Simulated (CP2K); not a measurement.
Worked example: self-consistent single point of Rb (Im-3m, 1 atom in the cell) in CP2K

Level of theory: LDA (Pade form), GPW, DZVP-MOLOPT-SR-GTH basis, GTH-PADE potentials (GTH_POTENTIALS) (CP2K).

This input was run:

```
&GLOBAL
  PROJECT run
  RUN_TYPE ENERGY_FORCE
  PRINT_LEVEL MEDIUM
&END GLOBAL
&FORCE_EVAL
  METHOD Quickstep
  STRESS_TENSOR ANALYTICAL
  &DFT
    BASIS_SET_FILE_NAME BASIS_MOLOPT
    POTENTIAL_FILE_NAME GTH_POTENTIALS
    &QS
      METHOD GPW
      EPS_DEFAULT 1E-11
    &END QS
    &MGRID
      CUTOFF 500
      REL_CUTOFF 60
      NGRIDS 5
    &END MGRID
    &SCF
      SCF_GUESS ATOMIC
      EPS_SCF 1E-6
      MAX_SCF 100
      ADDED_MOS 4
      &DIAGONALIZATION
        ALGORITHM STANDARD
      &END DIAGONALIZATION
      &MIXING
        METHOD BROYDEN_MIXING
        ALPHA 0.2
        NBUFFER 8
        BETA 1
      &END MIXING
      &SMEAR ON
        METHOD FERMI_DIRAC
        ELECTRONIC_TEMPERATURE [K] 1160.45
      &END SMEAR
    &END SCF
    &KPOINTS
      SCHEME MONKHORST-PACK 4 4 4
      GAMMA_CENTERED T
    &END KPOINTS
    &XC
      &XC_FUNCTIONAL PADE
      &END XC_FUNCTIONAL
    &END XC
    &PRINT
      &MO
        EIGENVALUES T
        OCCUPATION_NUMBERS T
        NDIGITS 8
        FILENAME mo
        &EACH
          QS_SCF 0
        &END EACH
        ADD_LAST NUMERIC
      &END MO
      &MULLIKEN ON
      &END MULLIKEN
    &END PRINT
  &END DFT
  &SUBSYS
    &CELL
      A 4.90772300 0.00000000 0.00000000
      B -1.63590800 4.62704500 0.00000000
      C -1.63590800 -2.31352300 4.00713900
      PERIODIC XYZ
    &END CELL
    &COORD
      SCALED
      Rb       0.00000000     0.00000000     0.00000000
    &END COORD
    &KIND Rb
      BASIS_SET DZVP-MOLOPT-SR-GTH
      POTENTIAL GTH-PADE-q9
    &END KIND
  &END SUBSYS
  &PRINT
    &FORCES ON
    &END FORCES
    &STRESS_TENSOR ON
    &END STRESS_TENSOR
  &END PRINT
&END FORCE_EVAL
```

Log, with long lists cut:

```
 GLOBAL| Method name                                                        CP2K
 GLOBAL| Project name                                                        run
 GLOBAL| Run type                                                   ENERGY_FORCE

 CELL| Volume [angstrom^3]:                                            90.995135
 CELL| Vector a [angstrom]:       4.908     0.000     0.000   |a| =     4.907723
 CELL| Vector b [angstrom]:      -1.636     4.627     0.000   |b| =     4.907723
 CELL| Vector c [angstrom]:      -1.636    -2.314     4.007   |c| =     4.907723
 CELL| Angle (b,c), alpha [degree]:                                   109.471218
 CELL| Angle (a,c), beta  [degree]:                                   109.471224
 CELL| Angle (a,b), gamma [degree]:                                   109.471227
 CELL| Numerically orthorhombic:                                              NO
 CELL| Periodicity                                                           XYZ

 DFT| Spin restricted Kohn-Sham (RKS) calculation                            RKS
 DFT| Multiplicity                                                             2
 DFT| Number of spin states                                                    1
 DFT| Charge                                                                   0
 DFT| XC density smoothing                                                  NONE
 DFT| XC derivatives                                                          PW

 QS| Method:                                                                 GPW
 QS| Density plane wave grid type                        NON-SPHERICAL FULLSPACE
 QS| Number of grid levels:                                                    5
 QS| Density cutoff [a.u.]:                                                250.0
 QS| Multi grid cutoff [a.u.]: 1) grid level                               250.0
   [... lines left out ...]
 BRILLOUIN| Wavefunction type                                            COMPLEX
 BRILLOUIN| List of Kpoints [2 Pi/Bohr]                                       36
 BRILLOUIN| Number           Weight            X              Y              Z
 BRILLOUIN|     1           0.03125       -0.25000       -0.25000       -0.25000
 BRILLOUIN|     2           0.03125       -0.25000       -0.25000        0.00000
 BRILLOUIN|     3           0.03125       -0.25000       -0.25000        0.25000
   [... 33 lines left out ...]
 *******************************************************************************

 Extrapolation method: initial_guess

 Re-scaling the density matrix to get the right number of electrons
                  # Electrons              Trace(P)               Scaling factor
                            9                 9.000                        1.000

 Number of electrons:                                                          9
 Number of occupied orbitals:                                                  5
 Number of molecular orbitals:                                                 9

 Number of orbital functions:                                                 14
 Number of independent orbital functions:                                     14
 SCF WAVEFUNCTION OPTIMIZATION

  Step     Update method      Time    Convergence         Total energy    Change
     1 NoMix/Diag. 0.20E+00      -     2.03818873       -24.1277044998 -2.41E+01
     2 Broy./Diag. 0.20E+00      -     0.00235965       -24.2020950439 -7.44E-02
     3 Broy./Diag. 0.20E+00      -     0.01835638       -24.1275026161  7.46E-02
     4 Broy./Diag. 0.20E+00      -     0.00039288       -24.1076440899  1.99E-02
     5 Broy./Diag. 0.20E+00      -     0.00033112       -24.1146070579 -6.96E-03
     6 Broy./Diag. 0.20E+00      -     0.00002332       -24.1157383826 -1.13E-03
     7 Broy./Diag. 0.20E+00      -     0.00004170       -24.1166644014 -9.26E-04
     8 Broy./Diag. 0.20E+00      -     0.00000584       -24.1167151379 -5.07E-05
     9 Broy./Diag. 0.20E+00      -     0.00001542       -24.1166512140  6.39E-05
    10 Broy./Diag. 0.20E+00      -     0.00000014       -24.1166584926 -7.28E-06
  *** SCF run converged in    10 steps ***

  Electronic density on regular grids:         -9.0000000000        0.0000000000
  Core density on regular grids:                8.9999999999       -0.0000000001
  Total charge density on r-space grids:       -0.0000000001
  Total charge density g-space grids:          -0.0000000001

  Overlap energy of the core charge distribution:               0.00000000000000
  Self energy of the core charge distribution:                -46.63199619119211
  Core Hamiltonian energy:                                     10.17990088823343
  Hartree energy:                                              15.95044193951298
  Exchange-correlation energy:                                 -3.61284462127498
  Electronic entropic energy:                                  -0.00216050803088
  Fermi energy:                                                 0.04276928245777

  Total energy:                                               -24.11665849259927
  Total energy (extrapolated to T->0):                        -24.11557823858383

                     Mulliken Population Analysis

 #  Atom  Element  Kind  Atomic population                           Net charge
       1     Rb       1          9.000000                              0.000000
 # Total charge                              9.000000                  0.000000

 ENERGY| Total FORCE_EVAL ( QS ) energy [hartree]            -24.116656501925892

 FORCES| Atomic forces [hartree/bohr]
 FORCES|   Atom     x               y               z               |f|
 FORCES|      1  2.87133678E-15 -6.88586182E-15 -2.42857897E-15   7.84586921E-15
 FORCES| Sum     2.87133678E-15 -6.88586182E-15 -2.42857897E-15
 FORCES| Total atomic force                                       7.84586921E-15

 STRESS| Analytical stress tensor [bar]
 STRESS|                        x                   y                   z
 STRESS|      x       -2.79164218190E+03  -1.29392357337E-04  -6.54216354333E-04
 STRESS|      y       -1.29392357337E-04  -2.79164347516E+03  -7.78782416771E-04
 STRESS|      z       -6.54216354333E-04  -7.78782416771E-04  -2.79164257740E+03
 STRESS| 1/3 Trace                                            -2.79164274482E+03
```

The run converged in 10 iterations.

The starting cell has typed, rounded lattice constants, without a prior relaxation at this level. Its lattice was rescaled by up to half a per cent. Values carry the incompleteness of an atom-centred basis.
